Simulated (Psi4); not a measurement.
H₂Cl₂NTi (SMILES [NH2][Ti]([Cl])[Cl]), doublet, at a GFN2-xTB geometry (such geometries of metal compounds can be far from the true shape) (the multiplicity is a formal guess), with bond 5-4 at 1.6 times its length; HF/6-31G** in Psi4 1.11.

Input for Psi4:
```
memory 2 GB

molecule {
0 2
  Ti    0.25327371   -0.08235133    0.18967728
  Cl   -1.19032260   -1.49863929   -0.46810774
  Cl   -0.07407923    1.90975647   -0.47880577
  N     1.66559035   -0.54156265    1.24736453
  H     2.82211582    0.46940687    1.80210906
  H     1.87525834   -1.47661754    1.59899797
}

set basis 6-31g**
set reference uhf
set scf_type cd

energy('scf')
print_variables()
```

Question: What does Psi4 print? Leave out banner, timings and long lists.

Answer: 
```
   => Loading Basis Set <=

    Name: 6-31G**
    Role: ORBITAL
    Keyword: BASIS

         ---------------------------------------------------------
                                   SCF
               by Justin Turney, Rob Parrish, Andy Simmonett
                          and Daniel G. A. Smith
                              UHF Reference
         ---------------------------------------------------------

  ==> Geometry <==

    Molecular point group: c1
    Full point group: C1

    Geometry (in Angstrom), charge = 0, multiplicity = 2:

       Center              X                  Y                   Z               Mass
    ------------   -----------------  -----------------  -----------------  -----------------
         TI           0.283244441600    -0.096010968579     0.213001277255    47.947941980000
         CL          -1.160351868400    -1.512298928579    -0.444783742745    34.968852682000
         CL          -0.044108498400     1.896096831421    -0.455481772745    34.968852682000
         N            1.695561081600    -0.555222288579     1.270688527255    14.003074004430
         H            2.852086551600     0.455747231421     1.825433057255     1.007825032230
         H            1.905229071600    -1.490277178579     1.622321967255     1.007825032230

  Running in c1 symmetry.

  Rotational constants: A =      0.12618  B =      0.07414  C =      0.04670 [cm^-1]
  Rotational constants: A =   3782.75326  B =   2222.60899  C =   1400.01236 [MHz]
  Nuclear repulsion =  332.795245576889954

  Charge       = 0
  Multiplicity = 2
  Electrons    = 65
  Nalpha       = 33
  Nbeta        = 32

  ==> Algorithm <==

  SCF Algorithm Type is CD.
  DIIS enabled.
  MOM disabled.
  Fractional occupation disabled.
  Guess Type is SAD.
  Energy threshold   = 1.00e-06
  Density threshold  = 1.00e-06
  Integral threshold = 1.00e-12

  ==> Primary Basis <==

  Basis Set: 6-31G**
    Blend: 6-31G**
    Number of shells: 40
    Number of basis functions: 102
    Number of Cartesian functions: 102
    Spherical Harmonics?: false
    Max angular momentum: 3

  ==> Integral Setup <==

  ==> CDJK: Cholesky-decomposed J/K Matrices <==

    J tasked:                     Yes
    K tasked:                     Yes
    wK tasked:                     No
    Integrals threads:              1
    Algorithm:                   Core
    Integral Cache:              NONE
    Schwarz Cutoff:             1E-12
    Cholesky tolerance:      1.00E-04
    No. Cholesky vectors:         444

  Minimum eigenvalue in the overlap matrix is 5.8842166722E-03.
  Reciprocal condition number of the overlap matrix is 9.8705084818E-04.
    Using symmetric orthogonalization.

  ==> Pre-Iterations <==

  SCF Guess: Superposition of Atomic Densities via on-the-fly atomic UHF (no occupation information).

   -------------------------
    Irrep   Nso     Nmo
   -------------------------
     A        102     102
   -------------------------
    Total     102     102
   -------------------------

  ==> Iterations <==

                        Total Energy        Delta E     RMS |[F,P]|

   @UHF iter SAD: -1821.49138648972189   -1.82149e+03   0.00000e+00
   @UHF iter   1: -1822.45047886300290   -9.59092e-01   8.98495e-03 DIIS/ADIIS
   @UHF iter   2: -1820.25275340639814    2.19773e+00   2.69927e-02 DIIS/ADIIS
   @UHF iter   3: -1822.85610646105943   -2.60335e+00   2.69078e-03 DIIS/ADIIS
   @UHF iter   4: -1822.89138813230602   -3.52817e-02   8.42665e-04 DIIS/ADIIS
   @UHF iter   5: -1822.90070374355741   -9.31561e-03   6.96549e-04 DIIS/ADIIS
   @UHF iter   6: -1822.90688230685009   -6.17856e-03   6.91811e-04 DIIS/ADIIS
   @UHF iter   7: -1822.90093250513905    5.94980e-03   6.46631e-04 DIIS/ADIIS
   @UHF iter   8: -1822.88556182096181    1.53707e-02   6.15716e-04 DIIS/ADIIS
   @UHF iter   9: -1822.88726665136460   -1.70483e-03   4.46439e-04 DIIS/ADIIS
   @UHF iter  10: -1822.89058075784919   -3.31411e-03   3.21069e-04 DIIS/ADIIS
   @UHF iter  11: -1822.89105907234944   -4.78315e-04   4.25419e-04 DIIS/ADIIS
   @UHF iter  12: -1822.89076200975001    2.97063e-04   4.14861e-04 DIIS/ADIIS
   @UHF iter  13: -1822.88821851154012    2.54350e-03   6.37710e-04 DIIS/ADIIS
   @UHF iter  14: -1822.89005082892913   -1.83232e-03   4.88389e-04 DIIS/ADIIS
   @UHF iter  15: -1822.89109976326722   -1.04893e-03   5.09854e-04 DIIS/ADIIS
   @UHF iter  16: -1822.88579792969858    5.30183e-03   4.58511e-04 DIIS/ADIIS
   @UHF iter  17: -1822.88613077420268   -3.32845e-04   3.37934e-04 DIIS/ADIIS
   @UHF iter  18: -1822.88715322140456   -1.02245e-03   3.84439e-04 DIIS/ADIIS
   @UHF iter  19: -1822.88792578314587   -7.72562e-04   4.05157e-04 DIIS/ADIIS
   @UHF iter  20: -1822.88296947198774    4.95631e-03   4.36508e-04 DIIS/ADIIS
   @UHF iter  21: -1822.88290556814832    6.39038e-05   4.29926e-04 DIIS/ADIIS
   @UHF iter  22: -1822.88457246792268   -1.66690e-03   3.38025e-04 DIIS/ADIIS
   @UHF iter  23: -1822.88714893871611   -2.57647e-03   3.64697e-04 DIIS/ADIIS
   @UHF iter  24: -1822.89309159648928   -5.94266e-03   4.92207e-04 DIIS/ADIIS
   @UHF iter  25: -1822.89236747898076    7.24118e-04   4.16419e-04 DIIS/ADIIS
   @UHF iter  26: -1822.88905046767400    3.31701e-03   3.61824e-04 DIIS/ADIIS
   @UHF iter  27: -1822.88835322190766    6.97246e-04   3.55430e-04 DIIS/ADIIS
   @UHF iter  28: -1822.88755014746334    8.03074e-04   3.51353e-04 DIIS/ADIIS
   @UHF iter  29: -1822.88451797105063    3.03218e-03   3.95907e-04 DIIS/ADIIS
   @UHF iter  30: -1822.88658609050276   -2.06812e-03   3.59420e-04 DIIS/ADIIS
   @UHF iter  31: -1822.88680873400426   -2.22644e-04   3.63775e-04 DIIS/ADIIS
   @UHF iter  32: -1822.88500274906778    1.80598e-03   4.17968e-04 DIIS/ADIIS
   @UHF iter  33: -1822.88538989599169   -3.87147e-04   4.06333e-04 DIIS/ADIIS
   @UHF iter  34: -1822.88565052704143   -2.60631e-04   4.15587e-04 DIIS/ADIIS
   @UHF iter  35: -1822.88566350810015   -1.29811e-05   3.95460e-04 DIIS/ADIIS
[...]
   @UHF iter  44: -1822.88591610542790   -1.04118e-03   4.89026e-04 DIIS/ADIIS
   @UHF iter  45: -1822.88703570823577   -1.11960e-03   4.61299e-04 DIIS/ADIIS
   @UHF iter  46: -1822.88452907075816    2.50664e-03   4.73592e-04 DIIS/ADIIS
   @UHF iter  47: -1822.88973614873339   -5.20708e-03   4.19191e-04 DIIS/ADIIS
   @UHF iter  48: -1822.89640575342241   -6.66960e-03   3.34306e-04 DIIS/ADIIS
   @UHF iter  49: -1822.89158975322471    4.81600e-03   2.80901e-04 DIIS/ADIIS
   @UHF iter  50: -1822.88479334620865    6.79641e-03   4.18835e-04 DIIS/ADIIS
   @UHF iter  51: -1822.88774583282225   -2.95249e-03   3.61698e-04 DIIS/ADIIS
   @UHF iter  52: -1822.88783579706046   -8.99642e-05   3.39470e-04 DIIS/ADIIS
   @UHF iter  53: -1822.89084412524676   -3.00833e-03   4.07218e-04 DIIS/ADIIS
   @UHF iter  54: -1822.88401915189820    6.82497e-03   4.09445e-04 DIIS/ADIIS
   @UHF iter  55: -1822.88259461095095    1.42454e-03   4.66508e-04 DIIS/ADIIS
   @UHF iter  56: -1822.88594389180889   -3.34928e-03   3.54284e-04 DIIS/ADIIS
   @UHF iter  57: -1822.88580939728558    1.34495e-04   3.69306e-04 DIIS/ADIIS
   @UHF iter  58: -1822.88459379386586    1.21560e-03   4.23067e-04 DIIS/ADIIS
   @UHF iter  59: -1822.88579452987437   -1.20074e-03   3.41686e-04 DIIS/ADIIS
   @UHF iter  60: -1822.88708528589632   -1.29076e-03   3.11664e-04 DIIS/ADIIS
   @UHF iter  61: -1822.88816720854197   -1.08192e-03   3.06405e-04 DIIS/ADIIS
   @UHF iter  62: -1822.88624175133987    1.92546e-03   3.08226e-04 DIIS/ADIIS
   @UHF iter  63: -1822.88624389708662   -2.14575e-06   3.04746e-04 DIIS/ADIIS
   @UHF iter  64: -1822.89106544730475   -4.82155e-03   3.60640e-04 DIIS/ADIIS
   @UHF iter  65: -1822.88681650383251    4.24894e-03   3.06028e-04 DIIS/ADIIS
   @UHF iter  66: -1822.87758105975854    9.23544e-03   7.10824e-04 DIIS/ADIIS
   @UHF iter  67: -1822.88386171513116   -6.28066e-03   4.27406e-04 DIIS/ADIIS
   @UHF iter  68: -1822.88391085724311   -4.91421e-05   4.24682e-04 DIIS/ADIIS
   @UHF iter  69: -1822.88238295273027    1.52790e-03   4.97796e-04 DIIS/ADIIS
   @UHF iter  70: -1822.88189100332397    4.91949e-04   4.94044e-04 DIIS/ADIIS
   @UHF iter  71: -1822.88181110721212    7.98961e-05   4.98281e-04 DIIS/ADIIS
   @UHF iter  72: -1822.88352944829967   -1.71834e-03   4.06551e-04 DIIS/ADIIS
   @UHF iter  73: -1822.88333734535763    1.92103e-04   4.20810e-04 DIIS/ADIIS
   @UHF iter  74: -1822.88296619567859    3.71150e-04   4.27126e-04 DIIS/ADIIS
   @UHF iter  75: -1822.89073360976840   -7.76741e-03   3.44197e-04 DIIS/ADIIS
   @UHF iter  76: -1822.88339867172908    7.33494e-03   3.92047e-04 DIIS/ADIIS
   @UHF iter  77: -1822.88166011518456    1.73856e-03   4.74333e-04 DIIS/ADIIS
   @UHF iter  78: -1822.88230711275037   -6.46998e-04   4.54181e-04 DIIS/ADIIS
   @UHF iter  79: -1822.88116361757966    1.14350e-03   5.09902e-04 DIIS/ADIIS
   @UHF iter  80: -1822.88200909540205   -8.45478e-04   4.72132e-04 DIIS/ADIIS
   @UHF iter  81: -1822.88584668918361   -3.83759e-03   3.27361e-04 DIIS/ADIIS
   @UHF iter  82: -1822.88554064062123    3.06049e-04   3.33539e-04 DIIS/ADIIS
   @UHF iter  83: -1822.88657522462199   -1.03458e-03   3.12322e-04 DIIS/ADIIS
   @UHF iter  84: -1822.88524089336124    1.33433e-03   3.33329e-04 DIIS/ADIIS
   @UHF iter  85: -1822.88553835085713   -2.97457e-04   3.23325e-04 DIIS/ADIIS
   @UHF iter  86: -1822.88723003403925   -1.69168e-03   2.99671e-04 DIIS/ADIIS
   @UHF iter  87: -1822.89397022343269   -6.74019e-03   4.68001e-04 DIIS/ADIIS
   @UHF iter  88: -1822.88602774682317    7.94248e-03   3.47213e-04 DIIS/ADIIS
   @UHF iter  89: -1822.88679926828399   -7.71521e-04   3.50343e-04 DIIS/ADIIS
   @UHF iter  90: -1822.88681720814679   -1.79399e-05   3.43872e-04 DIIS/ADIIS
   @UHF iter  91: -1822.88505414394808    1.76306e-03   3.81705e-04 DIIS/ADIIS
   @UHF iter  92: -1822.88610321156330   -1.04907e-03   3.63619e-04 DIIS/ADIIS
   @UHF iter  93: -1822.88595103562625    1.52176e-04   3.70352e-04 DIIS/ADIIS
   @UHF iter  94: -1822.88625991810682   -3.08882e-04   4.02605e-04 DIIS/ADIIS
   @UHF iter  95: -1822.88403148412067    2.22843e-03   4.61342e-04 DIIS/ADIIS
   @UHF iter  96: -1822.88515546101826   -1.12398e-03   4.12041e-04 DIIS/ADIIS
   @UHF iter  97: -1822.88553883134205   -3.83370e-04   3.93871e-04 DIIS/ADIIS
   @UHF iter  98: -1822.89217577380168   -6.63694e-03   3.02840e-04 DIIS/ADIIS
   @UHF iter  99: -1822.89136264776539    8.13126e-04   4.04019e-04 DIIS/ADIIS
   @UHF iter 100: -1822.88707828261067    4.28437e-03   2.62259e-04 DIIS/ADIIS

PsiException: Could not converge SCF iterations in 100 iterations.

  Failed to converge.

Traceback (most recent call last):
  File "psi4", line 375, in <module>
  File "<string>", line 28, in <module>
  File "site-packages/psi4/driver/driver.py", line 533, in energy
  File "site-packages/psi4/driver/procrouting/proc.py", line 2760, in run_scf
  File "site-packages/psi4/driver/procrouting/proc.py", line 2047, in scf_helper
  File "site-packages/psi4/driver/procrouting/scf_proc/scf_iterator.py", line 93, in scf_compute_energy
  File "site-packages/psi4/driver/procrouting/scf_proc/scf_iterator.py", line 86, in scf_compute_energy
  File "site-packages/psi4/driver/procrouting/scf_proc/scf_iterator.py", line 609, in scf_iterate

psi4.driver.p4util.exceptions.SCFConvergenceError: Could not converge SCF iterations in 100 iterations.

Printing out the relevant lines from the Psithon --> Python processed input file:
    """)
    core.IO.set_default_namespace("")
    core.set_global_option("BASIS", "6-31g**")
    core.set_global_option("REFERENCE", "uhf")
    core.set_global_option("SCF_TYPE", "cd")
--> energy('scf')
    print_variables()

!-------------------------------------------------------!
!                                                       !
!  Could not converge SCF iterations in 100 iterations. !
!                                                       !
!-------------------------------------------------------!
```

The run did not converge; its last values are not results.
